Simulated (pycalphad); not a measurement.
Computed with pycalphad from the COST 507 light-alloy database (1999), at 1 atm. These are 1990s assessments: newer ones move some temperatures and phases. Phase fractions are per mole of atoms. Kinetics are ignored, which matters at the lower temperatures.

Task: Give the equilibrium state of Ti-92.75W (wt.%) at 3175 K.

Result: bcc, fraction 0.639, with 97.4 W wt.%; liquid, fraction 0.361, with 81.1 W wt.%.

Task: Give the equilibrium state of Ti-92.75W (wt.%) at 550 K.

Result: bcc, fraction 0.906, with 95.6 W wt.%; hcp, fraction 0.094, with <0.01 W wt.%.
